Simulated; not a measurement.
**GeH2 (model cell, started as rutile): from the cell to its phonons**

The cell of GeH2 (model cell, started as rutile) is at rest. What are its phonons?

Main program and level: unnamed code; DFT PBEsol, scalar-relativistic, plane waves, PAW.

The structure was built from a prototype and need not be the compound's stable phase.

## (1) Set-up

It takes space group P4_2/mnm (No. 136, tetragonal). Conventional cell: a = 4.316 Å, b = 4.316 Å, c = 3.250 Å, α = 90.00°, β = 90.00°, γ = 90.00°. Nearest to Ge lie 2 H at 1.89 Å. H has 1 Ge at 1.89 Å nearest. Farther neighbours are not listed.

## (2) Response at finite wavevector

The cell comes from relaxations at this level that are not shown. Stability and thermal properties need the whole zone. Linear response on a 2×2×2 q mesh gives force constants as far as a supercell of that size would.

input.yaml reads:

```yaml
crystal:
  lattice:
    - [4.3161536403, 0.0, 0.0]
    - [0.0, 4.3161536403, 0.0]
    - [0.0, 0.0, 3.2501309717]
  atoms:
    - { symbol: Ge, position: [0.0, 0.0, 0.0] }
    - { symbol: Ge, position: [0.5, 0.5, 0.5] }
    - { symbol: H, position: [0.3096270202, 0.3096270202, 0.0] }
    - { symbol: H, position: [0.6903729798, 0.6903729798, 0.0] }
    - { symbol: H, position: [0.8096270202, 0.1903729798, 0.5] }
    - { symbol: H, position: [0.1903729798, 0.8096270202, 0.5] }
kpoints:
  mp_grid: { grid: [8, 8, 10] }
hamiltonian:
  xc: pbesol
scf:
  occupations: { method: methfessel_paxton, width: 0.15 }
output:
  eigenvalues: true
phonons:
  method: dfpt
  qmesh: [2, 2, 2]
  temperatures: { t_max: 1000, t_step: 50 }
  qpath:
    path:
      - [[0.0, 0.0, 0.0], [0.0, 0.5, 0.0], [0.5, 0.5, 0.0], [0.0, 0.0, 0.0], [0.0, 0.0, 0.5], [0.0, 0.5, 0.5], [0.5, 0.5, 0.5], [0.0, 0.0, 0.5]]
      - [[0.0, 0.5, 0.0], [0.0, 0.5, 0.5]]
      - [[0.5, 0.5, 0.0], [0.5, 0.5, 0.5]]
    npoints: 10
```

Run with:

```
dft run input.yaml --threads 8 --pin off --max-ram 14336MiB --backend cpu --events-out ev --progress --plain --runs-dir out
```

Numbers of over 12 decimals in the logs are rounded to 6 here.

The program printed:

```text
Warning: phonons: the dynamical matrix that this run interpolates holds no multipole term above the dipole-dipole one, and a site of this crystal is no centre of inversion, so its interpolated transverse optical and acoustic branches and sound speeds can stay off near Gamma, and the density of states and the thermodynamics with them. What a run solves at a wave vector of phonons.qpoints, Gamma apart, where the deck admits one, is free of this, and under fd what a larger phonons.supercell samples
Engine: dft, aarch64-unknown-linux-gnu
Pseudopotentials: kind: paw
Pseudopotential: Ge, paw, valence charge 14, recommended cutoff 420 eV (normal), Ge.paw
Pseudopotential: H, paw, valence charge 1, recommended cutoff 420 eV (normal), H.paw
Functional definition: PBEsol
  exchange = pbesol_x
  correlation = pbesol_c
Crystal: 6 atoms, lattice volume = 60.547 Å³
Basis set: ecut = 420 eV, 1171 PW (Γ), exchange–correlation on 60×60×48 points (8 copies of the dense FFT grid, shifted against one another)
Bands: 22, of which v1, the nominal top of the filled ones, is band 16 counted from 1 (15 counted from 0)
Symmetry: 16 space group operations
k-points: 90 of 640
Non-local potential: Ge, projectors of the file, l = 0: 2, l = 1: 2, l = 2: 3, l = 3: 1
Non-local potential: H, projectors of the file, l = 0: 2, l = 1: 1
PAW form: soft (Blöchl's): semilocal exchange-correlation on the pseudo side does not see the compensation charge
PAW frozen core: Ge, regenerated for the run's functional, and the local potential with it (the file was generated under x = pbe(κ = 0.804, μ = 0.219515), c = pbe(β = 0.066725))
PAW one-centre angular grid: Ge, 590 points (default); XC on 64 Gauss nodes
PAW one-centre angular grid: H, 110 points (default); XC on 64 Gauss nodes
Initial density: superposition of atomic densities (neutral atoms: chi_scale 0, normalization atom), corrected by the library's trained network
Initial wavefunctions: pseudopotential atomic-orbital guess
Functional: x = pbesol(κ = 0.804, μ = 0.123457), c = pbesol(β = 0.046)
SCF iter   1: F=—  HF=-8566.751557 eV  |F-HF|=—  |Δ(HF+E_count)|=         —  Δρ=7.97e-3  dr2=2.96e-2  ethr=1.77e-3  ⟨swp⟩=5.1  Hψ=8043  notcnv=0
preconditioner: auto → Kerker (q_TF=auto, 2.453 Å⁻¹)  [metal: Δε(μ)=0.047 eV  Ē_g=21.867 eV  σ=0.150 eV  W_gap=0.26  n_scr=18 (ndim 8)  ℏωp=27.0 eV  f_vac=0.000  D(μ)=1.41/eV (n_scr^D=6)]
SCF iter   2: F=—  HF=-8566.743470 eV  |F-HF|=—  |Δ(HF+E_count)|=   8.09e-3  S|Δr|=    0.00e0  Δρ=4.20e-3  dr2=8.70e-3  ethr=9.24e-5  ⟨swp⟩=1.0  Hψ=2700  notcnv=0
SCF iter   3: F=—  HF=-8566.740679 eV  |F-HF|=—  |Δ(HF+E_count)|=   2.79e-3  S|Δr|=    0.00e0  Δρ=6.81e-4  dr2=1.49e-4  ethr=2.72e-5  ⟨swp⟩=3.0  Hψ=3361  notcnv=0
SCF iter   4: F=—  HF=-8566.740524 eV  |F-HF|=—  |Δ(HF+E_count)|=   1.55e-4  S|Δr|=    0.00e0  Δρ=3.88e-4  dr2=5.42e-5  ethr=4.67e-7  ⟨swp⟩=2.2  Hψ=3143  notcnv=0
SCF iter   5: F=—  HF=-8566.740564 eV  |F-HF|=—  |Δ(HF+E_count)|=   3.99e-5  S|Δr|=    0.00e0  Δρ=1.68e-4  dr2=1.13e-5  ethr=1.70e-7  ⟨swp⟩=2.0  Hψ=3320  notcnv=0
SCF iter   6: F=—  HF=-8566.740555 eV  |F-HF|=—  |Δ(HF+E_count)|=   9.28e-6  S|Δr|=    0.00e0  Δρ=5.09e-5  dr2=1.46e-6  ethr=3.53e-8  ⟨swp⟩=2.0  Hψ=3251  notcnv=0
SCF iter   7: F=—  HF=-8566.740554 eV  |F-HF|=—  |Δ(HF+E_count)|=   6.74e-7  S|Δr|=    0.00e0  Δρ=5.37e-6  dr2=3.10e-8  ethr=4.58e-9  ⟨swp⟩=2.0  Hψ=3320  notcnv=0
SCF iter   8: F=—  HF=-8566.740554 eV  |F-HF|=—  |Δ(HF+E_count)|=   3.86e-9  S|Δr|=    0.00e0  Δρ=2.04e-6  dr2=1.56e-9  ethr=9.69e-11  ⟨swp⟩=2.0  Hψ=3321  notcnv=0
SCF iter   9: F=—  HF=-8566.740554 eV  |F-HF|=—  |Δ(HF+E_count)|=  6.20e-10  S|Δr|=    0.00e0  Δρ=2.65e-7  dr2=3.22e-11  ethr=4.88e-12  ⟨swp⟩=2.0  Hψ=2918  notcnv=0
SCF iter  10: F=-8566.740554 eV  HF=-8566.740554 eV  |F-HF|=1.82e-12  |Δ(HF+E_count)|=  1.27e-11  S|Δr|=    0.00e0  Δρ=2.48e-8  dr2=3.82e-13  ethr=1.00e-12  ⟨swp⟩=7.4  Hψ=8478  notcnv=0
SCF 1 converged in 10 iterations: F = -8566.740554 eV  dr2 = 3.82e-13
  greatest PAW one-centre occupation: 0.998 electrons in one spin orbital (limit 2), on the Ge atom at site 0 (counted from 0), in its partial waves of l = 2
Initial density: read from a saved state, or passed on in memory by an earlier SCF of this step, an earlier step, the calling program or the single point that the run made first
iter 1 solved again at ethr=1.21e-7 eV; its pass at ethr=3.10e-3 eV (dr2=3.86e-5 eV) is discarded
SCF iter   1: F=—  HF=-8566.740554 eV  |F-HF|=—  |Δ(HF+E_count)|=         —  Δρ=3.32e-7  dr2=5.64e-11  ethr=1.21e-7  ⟨swp⟩=2.9  Hψ=12697  notcnv=0
eigensolver tolerance schedule: the retry pair's looser diagonalisation over-reported the residual by 683943.40 of it (diagonalisation noise at an unbounded share of the residual, at the tolerance the schedule requests for it); recorded, not acted on — ethr = c·dr2/N_el stays at c = 1.0e-1
preconditioner: auto → Kerker (q_TF=auto, 2.453 Å⁻¹)  [metal: Δε(μ)=0.062 eV  Ē_g=21.840 eV  σ=0.150 eV  W_gap=0.34  n_scr=18 (ndim 8)  ℏωp=27.0 eV  f_vac=0.000  D(μ)=1.35/eV (n_scr^D=6)]
SCF iter   2: F=—  HF=-8566.740554 eV  |F-HF|=—  |Δ(HF+E_count)|=   1.20e-7  S|Δr|=    0.00e0  Δρ=2.88e-7  dr2=3.19e-11  ethr=1.00e-12  ⟨swp⟩=3.1  Hψ=4679  notcnv=0
SCF iter   3: F=—  HF=-8566.740554 eV  |F-HF|=—  |Δ(HF+E_count)|=  4.91e-11  S|Δr|=    0.00e0  Δρ=1.48e-7  dr2=9.69e-12  ethr=1.00e-12  ⟨swp⟩=1.9  Hψ=4951  notcnv=0
SCF iter   4: F=-8566.740554 eV  HF=-8566.740554 eV  |F-HF|=5.46e-12  |Δ(HF+E_count)|=  1.09e-11  S|Δr|=    0.00e0  Δρ=7.08e-8  dr2=2.67e-12  ethr=1.00e-12  ⟨swp⟩=2.0  Hψ=3777  notcnv=0
SCF 2 converged in 4 iterations: F = -8566.740554 eV  dr2 = 2.67e-12
  greatest PAW one-centre occupation: 0.998 electrons in one spin orbital (limit 2), on the Ge atom at site 1 (counted from 0), in its partial waves of l = 2
phonons: the bands overlap, so this run is a metal and interpolates without the dipole-dipole term. If the crystal is really an insulator or semiconductor, its LO-TO splitting is missing
NSCF: frozen V_eff on 90 k-points
NSCF: frozen V_eff on 204 k-points
DFPT response loops at q = (0, 0, 0) (fractional): preconditioner auto → Kerker (q_TF=auto, 2.453 Å⁻¹) (partly filled bands, converged f_vac=0.000); β = 1.00, the filter's whole step (`scf.mixing.beta` (0.50) is not read by the response loops under this deck's `scf.mixing.preconditioner`; to damp them name `kerker` or `kerker_dos`, under which they read `scf.mixing.beta`, and type it under 1.00, their step now; both keys bind the ground state too); Broyden in place of MSR1
NSCF: frozen V_eff on 408 k-points
DFPT response loops at q = (0, 0, -0.5) (fractional): mixed as the last ones told, above
NSCF: frozen V_eff on 408 k-points
DFPT response loops at q = (0, -0.5, 0) (fractional): mixed as the last ones told, above
NSCF: frozen V_eff on 408 k-points
DFPT response loops at q = (0, -0.5, -0.5) (fractional): mixed as the last ones told, above
NSCF: frozen V_eff on 408 k-points
DFPT response loops at q = (-0.5, -0.5, 0) (fractional): mixed as the last ones told, above
NSCF: frozen V_eff on 408 k-points
DFPT response loops at q = (-0.5, -0.5, -0.5) (fractional): mixed as the last ones told, above
SCF converged after 10 iterations
Stability not checked: this state was not tested for a lower state beside it, because cold or Methfessel-Paxton smearing, or corrected tetrahedra, fill the levels in a way that the test cannot read (fill_not_monotonic; see scf.lower_state_search)
Free energy (F): -8566.740554 eV
Harris-Foulkes:  -8566.740554 eV  (|F-HF|=1.82e-12)
Internal energy: -8566.739779 eV  (E = F + TS)
E sigma→0 (E₀):  -8566.740360 eV
Entropy (-TS):   -0.000775 eV (-0.129 meV/atom)
Fermi energy:    7.140968 eV
--- Per-component energies (eV) ---
  E_band       = -346.082914
  E_kinetic    = 271.396179
  E_local      = -4920.341938  (includes V_loc(G=0)·N_el)
  E_nonlocal   = 838.221638
  E_hartree    = 2125.827608
  E_xc         = -184.217509
  E_vxc        = -173.844619  (∫ρ·V_xc dr)
  E_paw        = -3951.527377  (= ΣΔE_a)
  E_vpaw       = -613.166150  (= ΣTr[D̂ρ^β])
  E_aug_tail   = -0.003212  (compensation charges beyond the density's cutoff)
  E_ewald      = -2747.931040
  E_core_change = 1.835872  (= ΣΔE_core)
  E_smearing   = -0.000775  (= −TS)
  E_closure    = 0.000000  (closes the sum)
  Σ components = -8566.740554   (vs F -8566.740554, Δ=0.00e0)
--- Band table (eV; the first three rows and the last of 90) ---
  k-point 0: bands = [... 12 lower, 1.0863, 1.0863, 5.4195, 8.5799, 9.0323, 9.8880, 9.8880, 12.3198, ... 2 higher]
  k-point 1: bands = [... 12 lower, 1.2048, 1.2048, 4.4086, 9.1704, 9.2129, 9.9352, 9.9352, 10.6166, ... 2 higher]
  k-point 2: bands = [... 12 lower, 1.5470, 1.5470, 2.6241, 8.4250, 9.5849, 9.8609, 9.8609, 10.1129, ... 2 higher]
  k-point 89: bands = [... 12 lower, 1.2300, 1.2300, 1.7669, 1.7669, 5.5296, 5.5296, 13.9744, 13.9744, ... 2 higher]
--- Phonons (Γ-DFPT): 4 representative perturbations + reference (Σ response iterations 15) ---
  ASR residual: 1.188e-5 → 0.000e0 eV/Å²; symmetrization residual: 2.792e-7 eV/Å²
  ASR residual per site (eV/Å²): 1.19e-5 1.19e-5 3.40e-6 3.40e-6 3.40e-6 3.40e-6
  Γ frequencies (cm⁻¹): -553.27 -395.54 0.00 0.00 0.00 95.89 175.40 175.40 296.63 355.77 355.77 558.85 558.85 607.97 607.97 722.24 881.82 1121.42
--- Phonons (arbitrary-q DFPT): 6 irreducible q on the 2×2×2 mesh ---
  q = [0.0000, 0.0000, 0.0000] (star 1, of the zone-centre solve; hermiticity 1.15e-7, symmetrization 3.24e-12): -553.27 -395.54 -0.00 -0.00 0.00 95.89 175.40 175.40 296.63 355.77 355.77 558.85 558.85 607.97 607.97 722.24 881.82 1121.42
  q = [0.0000, 0.0000, -0.5000] (star 1, 4 solved perturbations in 660 linear systems a pass and spin channel, the states on 204 of 640 k-point pairs; hermiticity 5.77e-8, symmetrization 1.09e-12): -828.53 -828.53 80.52 80.52 108.16 108.16 173.81 173.81 308.02 308.02 365.11 365.11 527.94 527.94 673.22 673.22 979.75 979.75
  q = [0.0000, -0.5000, 0.0000] (star 2, 6 solved perturbations on 204 of 640 k-point pairs; hermiticity 1.29e-7, symmetrization 5.29e-13): -329.54 -329.54 41.99 41.99 99.83 99.83 106.50 106.50 394.93 394.93 531.85 531.85 616.22 616.22 672.61 672.61 944.91 944.91
  q = [0.0000, -0.5000, -0.5000] (star 2, 6 solved perturbations on 204 of 640 k-point pairs; hermiticity 3.90e-8, symmetrization 7.09e-14): -675.59 -675.59 10.90 10.90 93.24 93.24 179.52 179.52 374.44 374.44 483.49 483.49 555.00 555.00 729.10 729.10 1009.57 1009.57
  q = [-0.5000, -0.5000, 0.0000] (star 1, 4 solved perturbations in 660 linear systems a pass and spin channel, the states on 204 of 640 k-point pairs; hermiticity 4.12e-8, symmetrization 1.21e-12): -450.78 -450.78 -136.08 -136.08 53.97 53.97 62.18 62.18 190.35 190.35 490.07 490.07 553.72 553.72 574.70 574.70 980.04 980.04
  q = [-0.5000, -0.5000, -0.5000] (star 1, 4 solved perturbations in 660 linear systems a pass and spin channel, the states on 204 of 640 k-point pairs; hermiticity 3.36e-8, symmetrization 8.91e-13): -785.88 -785.88 68.41 68.41 114.43 114.43 175.21 175.21 351.14 351.14 493.57 493.57 574.14 574.14 607.81 607.81 965.70 965.70
  sum rule: each row above includes the acoustic sum rule's correction from the zone centre's row sums; it moved no ω² by more than (0.98 cm⁻¹)²
  mesh force constants: q→R imaginary residual 2.86e-17; ASR residual 1.188e-5 → 0.000e0 eV/Å²; symmetrization residual 2.220e-15 eV/Å²
  interpolated dispersion: 93 rows × 18 modes
  density of states and harmonic sums: on the 14×14×20 q-mesh, interpolated from the force constants of a 2×2×2 supercell (no non-analytic term)
  largest difference from the sums on the solved wave vectors: F 5.10e-2 eV, S 5.99e-5 and C_V 3.73e-5 eV/K
  zero-point energy: 0.396150 eV/cell   skipped modes (ω ≤ 0): 998, of them read as no rigid motion or as one in doubt: 995 (2.485e0 modes/cell left out, lowest -828.53 cm⁻¹)   left out of the sums: 1.38e-1 of the cell's modes: C_V's classical limit lies that fraction below 3 k_B per atom; for a crystal, a wire or a layer, F and S can be off by more, and a phonons.interpolated_qmesh denser along its periods is the remedy for the sampling
```

It took 88 s on 8 threads of Arm Neoverse V2, shared host; peak memory 1 GiB.

Reading the cycles: dr2 is the Hartree energy of the density residual (eV), the measure of convergence; HF is the Harris–Foulkes estimate of the energy, which meets the free energy F at convergence.

This step gave:

* volume per atom: 10.09 Å³
* gap on the k-mesh: 0 eV
* sum-rule residual before enforcement: 1.19e-5 eV/Å²
* lowest frequency on the path: -828.5 cm⁻¹
* point group: 4/mmm
* highest frequency on the path or at a solved wavevector: 1121 cm⁻¹
* highest optical mode at the zone centre (no LO-TO term): 1121 cm⁻¹
* lowest optical zone-centre mode: -553.3 cm⁻¹
* lowest mode on the q mesh (acoustic modes at Γ apart): -828.5 cm⁻¹

Frequencies (cm⁻¹) solved at each irreducible wavevector; negative means imaginary. Frequencies by wavevector, by row:

```tsv
q in reciprocal lattice units	star	mode 1	mode 2	mode 3	mode 4	mode 16	mode 17	mode 18
0 0 0	1	-553.3	-395.5	0	0	722.2	881.8	1121
0 0 -0.5	1	-828.5	-828.5	80.5	80.5	673.2	979.8	979.8
0 -0.5 0	2	-329.5	-329.5	42	42	672.6	944.9	944.9
0 -0.5 -0.5	2	-675.6	-675.6	10.9	10.9	729.1	1010	1010
-0.5 -0.5 0	1	-450.8	-450.8	-136.1	-136.1	574.7	980	980
-0.5 -0.5 -0.5	1	-785.9	-785.9	68.4	68.4	607.8	965.7	965.7
```

Interpolated from a 2×2×2 q mesh, rough between the solved points. Phonon branches along the path, in cm⁻¹:

```tsv
point	branch 1	branch 2	branch 3	branch 4	branch 15	branch 16	branch 17	branch 18
Γ	-553	-396	0	0	608	722	882	1121
halfway	-472	-347	-16	29	615	703	831	1088
X	-330	-330	42	42	673	673	945	945
halfway	-395	-395	53	53	614	614	967	967
M	-451	-451	-136	-136	575	575	980	980
halfway	-454	-347	11	24	637	665	820	1070
Γ	-553	-396	0	0	608	722	882	1121
halfway	-400	-400	-318	-128	575	667	904	1073
Z	-828	-828	80	80	673	673	980	980
halfway	-756	-756	84	84	699	699	996	996
R	-676	-676	11	11	729	729	1010	1010
halfway	-733	-733	78	78	670	670	989	989
A	-786	-786	68	68	608	608	966	966
halfway	-764	-721	40	80	678	688	988	998
Z	-828	-828	80	80	673	673	980	980
jump to X	-330	-330	42	42	673	673	945	945
halfway	-226	-226	-29	-29	686	686	974	974
R	-676	-676	11	11	729	729	1010	1010
jump to M	-451	-451	-136	-136	575	575	980	980
halfway	-400	-400	-187	-187	566	566	967	967
A	-786	-786	68	68	608	608	966	966
```

Tetrahedra on a 14×14×20 mesh, mean over bins of 20 cm-1. Interpolated from a 2×2×2 q mesh, rough between the solved points. Phonon density of states against wavenumber; read off at these points:

wavenumber (cm⁻¹), phonon density of states (1/cm⁻¹/cell) and a bar:
```
     -830     0.0000 
     -770     0.0020 #
     -690     0.0042 ##
     -630     0.0025 #
     -550     0.0019 #
     -490     0.0022 #
     -430     0.0040 ##
     -350     0.0058 ###
     -290     0.0045 ###
     -230     0.0025 #
     -150     0.0015 #
      -90     0.0019 #
      -10     0.0087 #####
       50     0.0268 ################
       90     0.0518 ##############################
      110     0.0332 ###################
      150     0.0367 #####################
      190     0.0071 ####
      250     0.0060 ###
      310     0.0097 ######
      390     0.0129 #######
      450     0.0273 ################
      530     0.0159 #########
      570     0.0254 ###############
      590     0.0199 ############
      650     0.0135 ########
      690     0.0183 ###########
      730     0.0009 #
      790     0.0000 
      850     0.0037 ##
      930     0.0058 ###
      990     0.0142 ########
     1070     0.0043 ###
     1130     0.0000
```

The partial phonon density of states has structure finer than the step of the table below, so its rows give means over 100 cm⁻¹, whole bins alone (the curve runs from -833 to 1165 cm⁻¹). Peaks (cm⁻¹: height): Ge 84.3: 0.0404; H -317.8: 0.00543, 461.3: 0.0231, 561.8: 0.0248, 989.1: 0.0146.

Phonopy on the run's constants, 13x13x17 mesh, Gaussian sigma 14.3 cm-1. Interpolated from a 2×2×2 q mesh, rough between the solved points. Table of partial phonon density of states by wavenumber; means over each step; values in 1/cm⁻¹/cell:

```tsv
wavenumber (cm⁻¹)	Ge	H
-700	0	0.00365
-600	1.3e-6	0.00221
-500	2.7e-5	0.00244
-400	1.1e-4	0.00367
-300	1.9e-4	0.00457
-200	3.2e-4	0.00268
-100	8.3e-4	8.5e-4
0	0.0122	5.5e-4
100	0.0341	0.00175
200	0.0109	0.00265
300	5.4e-4	0.00873
400	3.0e-4	0.0151
500	1.5e-4	0.0196
600	8.8e-5	0.0200
700	9.0e-5	0.0105
800	3.1e-6	0.00108
900	1.0e-5	0.00518
1000	9.5e-6	0.0112
1100	1.0e-7	0.00250
```

Symmetry leaves 6 wavevectors to solve. The lowest mode among them, the acoustic zeros apart, lies at q = (0, 0, -0.5) and is imaginary, 828.5i cm⁻¹, so the energy falls along it.

## (3) Outcome

| Quantity | Value |
| --- | --- |
| space group (within 0.01 Å) | P4_2/mnm |
| volume per atom | 10.1 Å³ |
| electronic character | no gap on this mesh |
| highest optical mode at the zone centre (no LO-TO term) | 1121 cm⁻¹ |
| lowest optical zone-centre mode | -553 cm⁻¹ |
| lowest mode on the q mesh (acoustic modes at Γ apart) | -829 cm⁻¹ |
| highest frequency on the path or at a solved wavevector | 1121 cm⁻¹ |
| imaginary modes on the 2×2×2 q mesh | yes |

In words: Modes are clearly imaginary (beyond 10i cm⁻¹) at 6 of the 6 irreducible wavevectors, most at q = (0, 0, -0.5) (828.5i cm⁻¹), so this structure is not a minimum of the energy. The optical modes at Γ span -553 to 1121 cm⁻¹ (negative means imaginary). The q mesh stands for a supercell only 6.5 Å across, so branches between the solved wavevectors are rough. With no gap, or one that is small against the smearing, the frequencies hang on the k mesh and the smearing, most of all near Kohn anomalies. The starting cell was built on a prototype and not taken from a measurement, so the phase need not exist. These are harmonic frequencies at zero temperature: anharmonic shifts, linewidths and thermal expansion are left out.

[Logs are printed without paths, hosts, clocks, repeated set-up lines and the standing remarks that a program may print on its own settings, such as how far it seeks lower states.]

[Hosts, paths, dates, database ids (printed as entryN), source tags and the programs' standing remarks are cut or masked in the printed files.]
